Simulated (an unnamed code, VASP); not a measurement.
# AlSe2: VASP beside the unnamed code

Aim: how closely do two programs agree when they are given the same cell, functional and k mesh? Of the first pair: The structure shown is the start of the unnamed-code relaxation below; VASP solves that cell, so the two are compared at the walk's first step.

Main program and level: unnamed code; plane waves, with VASP 6.6.1 beside it; PBE.

## 1. The starting structure

The cell holds 3 atoms: 2 Se and 1 Al. Its edges and angles: a = 3.377 Å, b = 3.377 Å, c = 29.263 Å, α = 90.0°, β = 90.0°, γ = 120.0°. Vacuum lies along c. The height across the vacuum is the one that the program set for its solve, not the one typed.

## 2. The unnamed code: relaxation, PBE

The unnamed code runs on its default PAW (the set named soft_2) files.

The two programs are compared at the cell with which this relaxation starts, whose forces are those of its first step.

input.yaml reads:

```yaml
crystal:
  lattice:
    - [3.37726193, 0.0, 0.0]
    - [-1.68863097, 2.92479463, 0.0]
    - [0.0, 0.0, 18.85359552]
  atoms:
    - { symbol: Se, position: [0.0, 0.0, 0.57244298] }
    - { symbol: Se, position: [0.66666667, 0.33333333, 0.42755702] }
    - { symbol: Al, position: [0.33333333, 0.66666667, 0.5] }
  periodic: [true, true, false]
kpoints:
  mp_grid: { grid: [9, 9, 1] }
scf:
  occupations: { method: fermi_dirac, width: 0.05 }
hamiltonian:
  xc: pbe
  pseudopotentials: { kind: paw }
output:
  forces: true
  stress: true
relax:
  f_tol: 0.02
  max_steps: 50
  cell: {}
```

The run is started by

```bash
dft run input.yaml --threads 4 --pin off --max-ram 8192MiB --backend cpu --events-out ev --progress --plain --runs-dir out
```

Numbers of over 12 decimals in the logs are rounded to 6 here.

What it wrote:

```text
Warning: crystal.periodic: the lattice vector that does not repeat stood 0.000° off the slab's normal, 18.854 Å along it as the deck builds it. The run solves the slab on a vector along the normal, 29.263 Å long, with every atom where it was (on the deck's vector they left 16.12 Å outside them, and the widest stretch free of ions among them is 1.37 Å). A fractional position that the run reports is one of the run's ce [...]
crystal.periodic: the lattice vector that does not repeat stood 0.000° off the slab's normal, 18.854 Å along it as the deck builds it. The run solves the slab on a vector along the normal, 29.263 Å long, with every atom where it was (on the deck's vector they left 16.12 Å outside them, and the widest stretch free of ions among them is 1.37 Å). A fractional position that the run reports is one of the run's cell, which [...]
Engine: dft, x86_64-unknown-linux-gnu
Pseudopotentials: kind: paw
Pseudopotential: Se, paw, valence charge 16, recommended cutoff 420 eV (normal), Se.paw
Pseudopotential: Al, paw, valence charge 3, recommended cutoff 420 eV (normal), Al.paw
Functional definition: PBE
  parameter kappa = 0.804
  parameter beta = 0.066725
  exchange = pbe_x(kappa = kappa, mu = beta*pi^2/3)
  correlation = pbe_c(beta = beta)
Crystal: 3 atoms, lattice volume = 289.056 Å³
Basis set: ecut = 420 eV, 5701 PW (Γ), exchange–correlation on 48×48×400 points (8 copies of the dense FFT grid, shifted against one another)
Bands: 22, of which v1, the nominal top of the filled ones, is band 18 counted from 1 (17 counted from 0)
Symmetry: 12 space group operations
Space group: P-3m1 (ITA 164), of the structure as read, at distance tolerance 6.6e-5 Å
k-points: 12 of 81
Non-local potential: Se, projectors of the file, l = 0: 2, l = 1: 2, l = 2: 3, l = 3: 1
Non-local potential: Al, projectors of the file, l = 0: 2, l = 1: 2, l = 2: 1
PAW form: soft (Blöchl's): semilocal exchange-correlation on the pseudo side does not see the compensation charge
PAW one-centre angular grid: Se, 590 points (default); XC on 64 Gauss nodes
PAW one-centre angular grid: Al, 110 points (default); XC on 64 Gauss nodes
Initial density: superposition of atomic densities (neutral atoms: chi_scale 0, normalization atom), corrected by the library's trained network
Initial wavefunctions: pseudopotential atomic-orbital guess
Functional: x = pbe(κ = 0.804, μ = 0.219515), c = pbe(β = 0.066725)
SCF iter   1: F=—  HF=-11476.437716 eV  |F-HF|=—  |Δ(HF+E_count)|=         —  Δρ=1.72e-3  dr2=7.57e-3  ethr=1.77e-3  ⟨swp⟩=14.6  Hψ=2117  notcnv=0
preconditioner: auto → LDOS  [insulator: Δε(μ)=0.220 eV  Ē_g=10.978 eV  σ=0.050 eV  W_gap=0.51  n_scr=16 (ndim 8)  ℏωp=8.5 eV  f_vac=0.772  D(μ)=3.87/eV (n_scr^D=14)  ε∞_Penn≈1.6  β→1.0]
[...]
Initial density: handed on by an earlier stage of this run
Initial wavefunctions: those handed on with the density
iter 1 solved again at ethr=3.31e-4 eV; its pass at ethr=3.10e-3 eV (dr2=1.16e-1 eV) is discarded
SCF iter   1: F=—  HF=-11477.219414 eV  |F-HF|=—  |Δ(HF+E_count)|=         —  Δρ=5.08e-3  dr2=1.16e-1  ethr=3.31e-4  ⟨swp⟩=2.0  Hψ=1972  notcnv=0
preconditioner: auto → LDOS  [metal: Δε(μ)=0.078 eV  Ē_g=10.300 eV  σ=0.050 eV  W_gap=0.37  n_scr=16 (ndim 8)  ℏωp=8.4 eV  f_vac=0.758  D(μ)=1.80/eV (n_scr^D=8)  β→1.0]
SCF iter   2: F=—  HF=-11477.196590 eV  |F-HF|=—  |Δ(HF+E_count)|=   2.28e-2  Δρ=1.79e-3  dr2=4.32e-2  ethr=3.31e-4  ⟨swp⟩=4.3  Hψ=536  notcnv=0
SCF iter   3: F=—  HF=-11477.189536 eV  |F-HF|=—  |Δ(HF+E_count)|=   7.05e-3  Δρ=7.66e-4  dr2=5.10e-3  ethr=1.23e-4  ⟨swp⟩=3.6  Hψ=513  notcnv=0
SCF iter   4: F=—  HF=-11477.188518 eV  |F-HF|=—  |Δ(HF+E_count)|=   1.02e-3  Δρ=1.32e-4  dr2=5.71e-5  ethr=1.46e-5  ⟨swp⟩=3.0  Hψ=422  notcnv=0
SCF iter   5: F=—  HF=-11477.188476 eV  |F-HF|=—  |Δ(HF+E_count)|=   4.21e-5  Δρ=4.26e-5  dr2=1.29e-5  ethr=1.63e-7  ⟨swp⟩=4.2  Hψ=625  notcnv=0
SCF iter   6: F=—  HF=-11477.188479 eV  |F-HF|=—  |Δ(HF+E_count)|=   2.48e-6  Δρ=9.25e-6  dr2=3.04e-7  ethr=3.68e-8  ⟨swp⟩=3.5  Hψ=567  notcnv=0
SCF iter   7: F=-11477.188479 eV  HF=-11477.188479 eV  |F-HF|=3.18e-8  |Δ(HF+E_count)|=   3.68e-7  Δρ=3.17e-6  dr2=3.65e-8  ethr=8.57e-10  ⟨swp⟩=6.8  Hψ=1130  notcnv=0
SCF 2 converged in 7 iterations: F = -11477.188479 eV  dr2 = 3.65e-8
relax step   2: F+E_penalty+E_count = -11477.18847925 eV  Δ(F+E_penalty+E_count) = -7.543e-1 eV  max|allowed force component| = 6.278e-1 eV/Å  Δτ_max = 0.1949 Å  P = +2.377 N/m  Ω = 292.377 Å³  energy of the carried Pulay correction = -1.088e-4 eV  fix = [c, alpha, beta]  reactions: c +0.000 N/m  (7 SCF iters, dr2 threshold 3.00e-7 eV, accepted)
[...]
relax step   3: F+E_penalty+E_count = -11477.22963187 eV  Δ(F+E_penalty+E_count) = -4.115e-2 eV  max|allowed force component| = 4.925e-2 eV/Å  Δτ_max = 0.0468 Å  P = +1.032 N/m  Ω = 295.188 Å³  energy of the carried Pulay correction = -2.000e-4 eV  fix = [c, alpha, beta]  reactions: c +0.000 N/m  (6 SCF iters, dr2 threshold 3.00e-7 eV, accepted)
[...]
relax step   4: F+E_penalty+E_count = -11477.23562946 eV  Δ(F+E_penalty+E_count) = -5.998e-3 eV  max|allowed force component| = 1.208e-2 eV/Å  Δτ_max = 0.0050 Å  P = +0.025 N/m  Ω = 301.053 Å³  energy of the carried Pulay correction = -3.874e-4 eV  fix = [c, alpha, beta]  reactions: c +0.000 N/m  (5 SCF iters, dr2 threshold 3.00e-7 eV, accepted)
[...]
relax step   5: F+E_penalty+E_count = -11477.23605269 eV  Δ(F+E_penalty+E_count) = -4.232e-4 eV  max|allowed force component| = 1.202e-2 eV/Å  Δτ_max = 0.0000 Å  P = +0.028 N/m  Ω = 301.053 Å³  fix = [c, alpha, beta]  reactions: c +0.000 N/m  stress off target by 2.82e-2 N/m on what of the cell is left free  SCF on the basis re-selected at this cell (its energy is not comparable with the rows above)  (7 SCF iters)
basis re-selected at this cell: Δ(F+E_penalty+E_count) = -4.232e-4 eV, ΔP = +0.004 N/m vs the last step (what re-selecting the basis moved, of the pressure what is left beyond the Pulay correction that the steps carried, after the strain that the cell walked since its last selection, with what the two solves' SCF thresholds leave and, on support functions, any second-order correction that the steps lacked; it is no m [...]
SCF converged after 7 iterations
Free energy (F): -11477.236053 eV
Harris-Foulkes:  -11477.236053 eV  (|F-HF|=3.16e-9)
Internal energy: -11477.219816 eV  (E = F + TS)
E sigma→0 (E₀):  -11477.227934 eV
Entropy (-TS):   -0.016237 eV (-5.412 meV/atom)
Fermi energy:    -5.965178 eV
--- Per-component energies (eV) ---
  E_band       = -1222.060883
  E_kinetic    = 260.152565
  E_local      = -63949.297507  (includes V_loc(G=0)·N_el)
  E_nonlocal   = -1181.587882
  E_hartree    = 31719.936951
  E_xc         = -248.157805
  E_vxc        = -225.329686  (∫ρ·V_xc dr)
  E_paw        = -4289.804315  (= ΣΔE_a)
  E_vpaw       = 434.128861  (= ΣTr[D̂ρ^β])
  E_aug_tail   = -0.001186  (compensation charges beyond the density's cutoff)
  E_ewald      = 26211.539362
  E_smearing   = -0.016237  (= −TS)
  E_closure    = 0.000000  (closes the sum)
  Σ components = -11477.236053   (vs F -11477.236053, Δ=0.00e0)
--- Forces (eV/Å), atoms counted from 1 ---
  atom   1  Se    -0.00000000     0.00000000     0.01201537
  atom   2  Se     0.00000000    -0.00000000    -0.01201537
  atom   3  Al    -0.00000000    -0.00000000     0.00000000
  max |Σ_I F_I| component: 4.63e-18 eV/Å
--- 2D stress c σ (N/m, compression-positive) ---
        0.028165      -0.000000      -0.000000
        0.000000       0.028165      -0.000000
       -0.000000      -0.000000       0.000000
  P = ½ c Tr σ = 0.0282 N/m
--- Relaxed structure (4 steps of the walk, 4 accepted, 1 SCFs on fresh bases) ---
  F+E_penalty+E_count = -11477.23605269 eV   max|allowed force component| = 1.202e-2 eV/Å   (the final SCF, on the basis selected at the relaxed cell)
  cell:  # Å, volume = 301.0526 Å³
    - [3.446630, 2.9460444018388432e-9, 0]
    - [-1.723315, 2.984869, 0]
    - [0, 0, 29.263243]
  atoms:
    - { symbol: Se, position: [2.593669499980575e-18, 2.5936694974206426e-18, 0.376900] }
    - { symbol: Se, position: [0.666667, 0.333333, 0.267376] }
    - { symbol: Al, position: [0.333333, 0.666667, 0.322138] }
```

Run time: 14 s. Hardware: 4 threads of Intel Xeon Platinum 8259CL at 2.50GHz (Skylake/Cascade Lake), shared host; peak memory 0.62 GiB.

In the SCF lines HF is the Harris–Foulkes energy and dr2 the Hartree energy of the density residual, in eV; the loop may stop once dr2 is under the threshold and the program's other checks hold. Hψ counts applications of the Hamiltonian.

## 3. VASP: single point, PBE, start cell, pair 1

The same cell, functional, mesh and smearing now go to VASP, with its own data sets.

Lines of VASP's logs that name or quote its potential files are left out.

INCAR reads:

```
SYSTEM = AlSe2
PREC = Accurate
ENCUT = 400
EDIFF = 1E-06
NELM = 120
ISMEAR = -1
SIGMA = 0.05
LREAL = .FALSE.
ALGO = Normal
GGA = PE
NBANDS = 13
LORBIT = 11
LWAVE = .FALSE.
LCHARG = .FALSE.
ISIF = 2
LDIPOL = .TRUE.
IDIPOL = 3
DIPOL = 0.5 0.5 0.322
LVHAR = .TRUE.
LASPH = .TRUE.
GGA_COMPAT = .FALSE.
NELMDL = -8
```

POSCAR reads:

```
AlSe2
1.0
    3.3772620000      0.0000000000      0.0000000000
   -1.6886310000      2.9247950000      0.0000000000
    0.0000000000      0.0000000000     29.2632430000
Se Al
2 1
Direct
    0.9999999430      0.9999998860      0.3688110884
    0.6666666096      0.3333332194      0.2754645991
    0.3333332763      0.6666665527      0.3221378437
```

KPOINTS reads:

```
Automatic mesh
0
Gamma
9 9 1
0 0 0
```

Potentials, in the order of the species: Se and Al (PBE family, release 64).

The run is started by

```bash
mpirun -np 1 vasp_std
```

What it wrote:

```text
[banner, memory and clock lines left out]
running    1 mpi-ranks, on    1 nodes
 distrk:  each k-point on    1 cores,    1 groups
 distr:  one band on    1 cores,    1 groups

 POSCAR found type information on POSCAR SeAl
 POSCAR found :  2 types and       3 ions
 LDA part: xc-table for (Slater+PW92), standard interpolation
 POSCAR, INCAR and KPOINTS ok, starting setup
 FFT: planning ... GRIDC
 FFT: planning ... GRID_SOFT
 FFT: planning ... GRID
 WAVECAR not read
 entering main loop
       N       E                     dE             d eps       ncg     rms          rms(c)
DAV:   1     0.108944518321E+03    0.10894E+03   -0.38445E+03   312   0.614E+02
DAV:   2     0.116400462183E+01   -0.10778E+03   -0.98785E+02   532   0.135E+02
DAV:   3    -0.113632508346E+02   -0.12527E+02   -0.12352E+02   428   0.586E+01
DAV:   4    -0.117194471885E+02   -0.35620E+00   -0.35468E+00   417   0.117E+01
DAV:   5    -0.117277065007E+02   -0.82593E-02   -0.82560E-02   426   0.180E+00
DAV:   6    -0.117280192516E+02   -0.31275E-03   -0.31273E-03   465   0.358E-01
DAV:   7    -0.117280263474E+02   -0.70958E-05   -0.70950E-05   465   0.420E-02
DAV:   8    -0.117280267378E+02   -0.39041E-06   -0.39045E-06   358   0.655E-03    0.599E+00
DAV:   9    -0.115622944245E+02    0.16573E+00   -0.18414E-01   407   0.270E+00    0.337E+00
DAV:  10    -0.115165180907E+02    0.45776E-01   -0.24039E-01   417   0.287E+00    0.592E-01
DAV:  11    -0.115153577555E+02    0.11603E-02   -0.20434E-02   397   0.944E-01    0.256E-01
DAV:  12    -0.115146035366E+02    0.75422E-03   -0.13677E-03   430   0.228E-01    0.123E-01
DAV:  13    -0.115141507397E+02    0.45280E-03   -0.84841E-04   407   0.175E-01    0.497E-02
DAV:  14    -0.115141718760E+02   -0.21136E-04   -0.12227E-04   422   0.590E-02    0.200E-02
[...]
DAV:  18    -0.115146098528E+02   -0.41162E-04   -0.44151E-06   397   0.103E-02    0.524E-03
DAV:  19    -0.115146485372E+02   -0.38684E-04   -0.98835E-07   341   0.484E-03    0.583E-03
DAV:  20    -0.115146651429E+02   -0.16606E-04   -0.98069E-07   354   0.353E-03    0.132E-03
DAV:  21    -0.115146832018E+02   -0.18059E-04   -0.66973E-07   336   0.265E-03    0.128E-03
DAV:  22    -0.115146880182E+02   -0.48164E-05   -0.75658E-08   316   0.922E-04    0.860E-04
DAV:  23    -0.115146950691E+02   -0.70508E-05   -0.24996E-07   323   0.148E-03    0.906E-04
DAV:  24    -0.115146964671E+02   -0.13980E-05   -0.30165E-08   306   0.633E-04    0.107E-04
DAV:  25    -0.115146970476E+02   -0.58055E-06   -0.11172E-08   286   0.340E-04
   1 F= -.11514697E+02 E0= -.11499627E+02  d E =-.301395E-01
```

[end of part 1 of 2]

[Lines on the potential files, build, host, timing and source positions are cut from VASP's logs without a mark.]

[Logs are printed without paths, hosts, clocks, repeated set-up lines and the standing remarks that a program may print on its own settings, such as how far it seeks lower states.]

[Hosts, paths, dates, database ids (printed as entryN), source tags and the programs' standing remarks are cut or masked in the printed files.]

[VASP runs that did not converge can be left out without a line of their own.]
